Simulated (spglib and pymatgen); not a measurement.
# NbReSi in P-62m

Space group P-62m (No. 189); a = 6.8164 Å, b = 6.8164 Å, c = 3.2987 Å, α = 90.00°, β = 90.00°, γ = 120.00°

```csv
atom,site,symmetry,x,y,z
Nb,3g,m2m,0.4019,0.4019,0.5000
Si,2c,-6..,0.3333,0.6667,0.0000
Si,1b,-62m,0.0000,0.0000,0.5000
Re,3f,m2m,0.0000,0.2586,0.0000
```

Question: What layers does a cut along (001) meet, and what is the surface unit cell?

Answer: Surface mesh 6.816 Å × 6.816 Å, angle 120.0°, area 40.24 Å². The stacking repeats (up to a lateral shift) every 3.299 Å. Layers (atoms within 0.1 Å grouped), per mesh:

| layer | height (Å) | atoms | gap to next (Å) |
|---|---|---|---|
| 1 | 0.00 | Nb3 Si | 1.65 |
| 2 | 1.65 | Re3 Si2 | 1.65 |

The structure is the DFT-relaxed one (GGA, GGA+U or r2SCAN) of Materials Project entry mp-1095061. Analysis: spglib and pymatgen, 0.01 Å.
